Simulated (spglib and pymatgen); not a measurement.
Space group I4/mmm (No. 139); a = 3.811 Å, b = 3.811 Å, c = 7.824 Å, α = 90.00°, β = 90.00°, γ = 90.00°

| atom | site | symmetry | x | y | z |
|---|---|---|---|---|---|
| Cu | 2a | 4/mmm | 0.0000 | 0.0000 | 0.0000 |
| Pd | 4d | -4m2 | 0.0000 | 0.5000 | 0.2500 |
| Pd | 2b | 4/mmm | 0.0000 | 0.0000 | 0.5000 |

Question: Which reflections appear in the electron diffraction pattern down [110]?

Answer: one of each Friedel pair, out to 0.90 1/Å (kinematic intensities, thin crystal, no double diffraction; above 0.5 % of the strongest):

```json
[
 {"hkl": "002", "g (1/Å)": "0.256", "d (Å)": "3.912", "I (%)": "1.6"},
 {"hkl": "1 -1 0", "g (1/Å)": "0.371", "d (Å)": "2.695", "I (%)": "1.3"},
 {"hkl": "1 -1 2", "g (1/Å)": "0.451", "d (Å)": "2.219", "I (%)": "100"},
 {"hkl": "1 -1 -2", "g (1/Å)": "0.451", "d (Å)": "2.219", "I (%)": "100"},
 {"hkl": "004", "g (1/Å)": "0.511", "d (Å)": "1.956", "I (%)": "83"},
 {"hkl": "1 -1 4", "g (1/Å)": "0.632", "d (Å)": "1.583", "I (%)": "0.6"},
 {"hkl": "1 -1 -4", "g (1/Å)": "0.632", "d (Å)": "1.583", "I (%)": "0.6"},
 {"hkl": "2 -2 0", "g (1/Å)": "0.742", "d (Å)": "1.347", "I (%)": "42"},
 {"hkl": "1 -1 6", "g (1/Å)": "0.852", "d (Å)": "1.174", "I (%)": "30"},
 {"hkl": "1 -1 -6", "g (1/Å)": "0.852", "d (Å)": "1.174", "I (%)": "30"},
 {"hkl": "2 -2 4", "g (1/Å)": "0.901", "d (Å)": "1.110", "I (%)": "27"},
 {"hkl": "2 -2 -4", "g (1/Å)": "0.901", "d (Å)": "1.110", "I (%)": "27"}
]
```

The structure is the DFT-relaxed one (GGA, GGA+U or r2SCAN) of Materials Project entry mp-1184119. By spglib and pymatgen, symprec 0.01 Å.
